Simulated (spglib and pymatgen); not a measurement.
# Yb(CoSi)$_{2}$ structure problem

Input:

```yaml
crystal:
  lattice:
    - [-1.94464, 1.94464, 4.90172]
    - [1.94464, -1.94464, 4.90172]
    - [1.94464, 1.94464, -4.90172]
  atoms:
    - { symbol: Yb, position: [0.00000, 0.00000, 0.00000] }
    - { symbol: Co, position: [0.75000, 0.25000, 0.50000] }
    - { symbol: Co, position: [0.25000, 0.75000, 0.50000] }
    - { symbol: Si, position: [0.63088, 0.63088, 0.00000] }
    - { symbol: Si, position: [0.36912, 0.36912, 0.00000] }
```

Task: What is the symmetry of this crystal? Give space group, standard cell and sites.

Result: Tetragonal, point group 4/mmm, Pearson symbol tI10; the primitive cell holds 5 atoms. Sites, in one of the equivalent choices of origin:

Space group I4/mmm (No. 139); a = 3.8893 Å, b = 3.8893 Å, c = 9.8034 Å, α = 90.00°, β = 90.00°, γ = 90.00°

```tsv
atom	site	symmetry	x	y	z
Yb	2a	4/mmm	0.0000	0.0000	0.0000
Co	4d	-4m2	0.0000	0.5000	0.2500
Si	4e	4mm	0.0000	0.0000	0.3691
```

The structure is the DFT-relaxed one (GGA, GGA+U or r2SCAN) of Materials Project entry mp-5326. Analysis: spglib and pymatgen, 0.01 Å.
